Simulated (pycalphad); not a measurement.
Computed with pycalphad from the COST 507 light-alloy database (1999), at 1 atm. The data set is of 1999 and partly superseded.

# Al-4.78Zn-12.18Sn (at.%): equilibrium cooling sequence

| T (K) | phases above | phases below |
|---|---|---|
| 868.8 | liquid | fcc + liquid |
| 478.2 | fcc + liquid | bct (Sn) + fcc + liquid |
| 471.9 | bct (Sn) + fcc + liquid | bct (Sn) + fcc |
| 464.7 | bct (Sn) + fcc | bct (Sn) + fcc + hcp (Zn) |

Changes were sought between steps of 25 K, so a narrower field can be missed.
